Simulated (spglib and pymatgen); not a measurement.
Total pair distribution g(r) of the ideal crystal, all pairs weighted alike, broadened by a Gaussian of σ = 0.08 Å:

```json
[
 {"r (Å)": "2.2", "g(r)": "0.00"},
 {"r (Å)": "2.3", "g(r)": "0.09"},
 {"r (Å)": "2.4", "g(r)": "1.61"},
 {"r (Å)": "2.5", "g(r)": "5.74"},
 {"r (Å)": "2.6", "g(r)": "4.32"},
 {"r (Å)": "2.7", "g(r)": "0.75"},
 {"r (Å)": "2.8", "g(r)": "1.06"},
 {"r (Å)": "2.9", "g(r)": "3.33"},
 {"r (Å)": "3.0", "g(r)": "2.25"},
 {"r (Å)": "3.1", "g(r)": "0.32"},
 {"r (Å)": "3.2", "g(r)": "0.01"},
 {"r (Å)": "3.3", "g(r)": "0.00"},
 {"r (Å)": "3.4", "g(r)": "0.00"},
 {"r (Å)": "3.5", "g(r)": "0.00"},
 {"r (Å)": "3.6", "g(r)": "0.00"},
 {"r (Å)": "3.7", "g(r)": "0.00"},
 {"r (Å)": "3.8", "g(r)": "0.00"},
 {"r (Å)": "3.9", "g(r)": "0.04"},
 {"r (Å)": "4.0", "g(r)": "0.76"},
 {"r (Å)": "4.1", "g(r)": "3.09"},
 {"r (Å)": "4.2", "g(r)": "2.62"},
 {"r (Å)": "4.3", "g(r)": "0.47"},
 {"r (Å)": "4.4", "g(r)": "0.02"},
 {"r (Å)": "4.5", "g(r)": "0.00"},
 {"r (Å)": "4.6", "g(r)": "0.03"},
 {"r (Å)": "4.7", "g(r)": "0.78"},
 {"r (Å)": "4.8", "g(r)": "4.01"},
 {"r (Å)": "4.9", "g(r)": "4.49"},
 {"r (Å)": "5.0", "g(r)": "2.03"},
 {"r (Å)": "5.1", "g(r)": "1.50"},
 {"r (Å)": "5.2", "g(r)": "0.42"},
 {"r (Å)": "5.3", "g(r)": "0.03"},
 {"r (Å)": "5.4", "g(r)": "0.00"},
 {"r (Å)": "5.5", "g(r)": "0.00"},
 {"r (Å)": "5.6", "g(r)": "0.01"},
 {"r (Å)": "5.7", "g(r)": "0.13"},
 {"r (Å)": "5.8", "g(r)": "0.68"},
 {"r (Å)": "5.9", "g(r)": "0.75"},
 {"r (Å)": "6.0", "g(r)": "0.17"}
]
```

Task: Which structure gives this pair distribution?
A) TiBe3, R-3m, hexagonal axes (No. 166), a = b = 4.4867 Å, c = 21.1767 Å, α = β = 90.00°, γ = 120.00°
B) TiB2, P6/mmm (No. 191), a = b = 3.0259 Å, c = 3.2288 Å, α = β = 90.00°, γ = 120.00°
C) TiBe, Pm-3m (No. 221), a = b = c = 2.9293 Å, α = β = γ = 90.00°
D) BeTe, F-43m (No. 216), a = b = c = 5.6629 Å, α = β = γ = 90.00°

Result: C, TiBe, Pm-3m (No. 221), a = b = c = 2.9293 Å, α = β = γ = 90.00°

Other candidates: TiB2, DFT-relaxed, Materials Project mp-1145; TiBe3, DFT-relaxed, Materials Project mp-1103465; BeTe, DFT-relaxed, Materials Project mp-252.

Coordinates from mp-11279 of the Materials Project (computed, not measured). By spglib and pymatgen, symprec 0.01 Å.
